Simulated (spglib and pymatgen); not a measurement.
Space group Fm-3m (No. 225); a = b = c = 6.0138 Å, α = β = γ = 90.00°

| atom | site | symmetry | x | y | z |
|---|---|---|---|---|---|
| Lu | 4a | m-3m | 0.0000 | 0.0000 | 0.0000 |
| Te | 4b | m-3m | 0.5000 | 0.5000 | 0.5000 |

All Te atoms are moved by 0.15 Å along [110], the rest is kept.

Question: What space group results, and how do the sites split?

Answer: Orthorhombic, point group mm2 (order 4, from 48), Pearson symbol oI4. Geometry alone; nothing is said of energy. Sites in one of the equivalent settings:

Space group Imm2 (No. 44); a = 4.252 Å, b = 6.014 Å, c = 4.252 Å, α = 90.00°, β = 90.00°, γ = 90.00°

| atom | site | symmetry | x | y | z |
|---|---|---|---|---|---|
| Lu | 2a | mm2 | 0.0000 | 0.0000 | 0.0000 |
| Te | 2b | mm2 | 0.0000 | 0.5000 | 0.0353 |

Structure: Materials Project mp-1254, relaxed with DFT. Worked out with spglib and pymatgen to 0.01 Å.
